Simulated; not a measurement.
Spin states of HORu (SMILES [OH][Ru]), each relaxed at B3LYP-D3(BJ)/def2-TZVP; lowest solutions found, singlets restricted, no spin–orbit coupling, no relativity up to Kr.
Multiplicity 4 (charge 0, multiplicity 4):
```xyz
3

Ru    -0.9182    -0.6818    -0.8918
O      0.3052    -0.0971     0.4418
H      0.5798     0.8262     0.3797
```
Multiplicity 6 (charge 0, multiplicity 6):
```xyz
3

Ru    -0.97574    -0.78586    -0.91960
O      0.26633    -0.01356     0.35283
H      0.67624     0.84679     0.49646
```

The values were computed with an electronic-structure code (Gaussian orbitals).  In def2 rows elements past Kr take small-core potentials, without spin–orbit coupling.

The energy of multiplicity 6 less that of multiplicity 4 (kcal/mol) and the share of exact exchange:

```csv
functional,exact exchange (%),value
PBE/def2-TZVPP,0,13.81
PBE0/def2-TZVPP,25,9.68
BLYP/def2-TZVPP,0,16.79
B3LYP/def2-TZVPP,20,13.68
BHLYP/def2-TZVPP,50,8.76
r2SCAN/def2-TZVPP,0,5.98
r2SCANh/def2-TZVPP,10,4.97
```

**Question.** Take the value as linear in the share of exact exchange along PBE and PBE0. Give the slope, say whether the sign turns, and set the other functionals against that line.

**Answer.** 
Slope: (9.68 − (13.81))/2.5 = -1.65 kcal/mol for each 10 %. The line crosses zero at 83 %, where the sign would turn. At 50 % it gives 5.5 kcal/mol. The LYP pair gives (8.76 − (16.79))/5 = -1.61 for each 10 %. BHLYP, at 50 %, lies 3.2 from the PBE line. B3LYP, at 20 %, lies 3.2 from the PBE line. r2SCAN, with none, stands -7.8 from PBE. The r2SCAN pair gives -1.01 for 10 %.

The program is an electronic-structure code.
